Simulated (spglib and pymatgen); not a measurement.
## NdSiRu structure problem

This cell was written in a non-standard basis with a shifted origin.

```
NdSiRu
1.0
    0.00000     4.22195     0.00000
    4.22195     4.22195     6.93979
    4.22195     4.22195     0.00000
Nd Ru Si
2 2 2
Direct
  0.96816   0.19334   0.46390
  0.96816   0.55636   0.60088
  0.46816   0.87485   0.28239
  0.46816   0.87485   0.78239
  0.96816   0.70318   0.95406
  0.96816   0.04652   0.11072
```

Problem. Find the space group, the conventional cell and the occupied Wyckoff positions.

Solution. Tetragonal, point group 4/mmm, Pearson symbol tP6; the primitive cell holds 6 atoms. Sites, in one of the equivalent choices of origin:

Space group P4/nmm, origin choice 1 (No. 129); a = b = 4.222 Å, c = 6.940 Å, α = β = γ = 90.00°

```csv
atom,site,symmetry,x,y,z
Nd,2c,4mm,0.0000,0.5000,0.3185
Si,2c,4mm,0.5000,0.0000,0.1717
Ru,2a,-4m2,0.0000,0.0000,0.0000
```

Structure: Materials Project mp-5239, relaxed with DFT. (spglib and pymatgen; tolerance 0.01 Å.)
